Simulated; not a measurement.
Potential energy curve for HBr, singlet.

- RKS-PBE = unnamed code with restricted PBE/def2-SVP
- RKS-PBE0 = restricted PBE0/def2-SVP
- NEVPT2 = SC NEVPT2 on CASSCF(8,5)/def2-SVP, cores with 3d frozen run with an electronic-structure code
- NEVPT4(SD) = FIC NEVPT4(SD) on CASSCF(8,5)/def2-SVP, cores with 3d frozen
- MRCISD+Q = unnamed code with FIC MRCISD+Q on CASSCF(8,5)/def2-SVP, cores with 3d frozen
- UCCSD(T) = CCSD(T) on UHF/def2-SVP, cores with 3d frozen
- UKS-PBE = unrestricted PBE/def2-SVP
- UKS-PBE0 = unrestricted PBE0/def2-SVP
- FCI = full CI/def2-SVP, cores with 3d frozen

Cost and accuracy over the 22 points of the scan, with FCI as yardstick. Costs are rough ratios of core time on shared cores, each with its mean field (Kohn-Sham runs search longer for lower solutions than correlated ones do); the miss is the largest error against full CI of the curve after the mean shift, in mEh.

```
level       relative cost  largest error
----------  -------------  -------------
RKS-PBE                 1           47.3
RKS-PBE0                1           71.5
NEVPT2                  2            0.7
NEVPT4(SD)              3            0.2
MRCISD+Q                4            0.3
UCCSD(T)                4            4.5
UKS-PBE                 4            6.6
UKS-PBE0                5            7.2
```

Costs within a factor of two of each other count as equal.

The restricted form behind RKS-PBE, RKS-PBE0 keeps the bonding electrons paired and can't separate into open-shell fragments. The unrestricted determinant behind UCCSD(T) is spin-contaminated at 1.90 to 5.68 Å (<S²> up to 1.0, against 0.00 for a pure singlet). The unrestricted determinant behind UKS-PBE, UKS-PBE0 is spin-contaminated at 2.37 to 5.68 Å (<S²> up to 1.0, against 0.00 for a pure singlet).
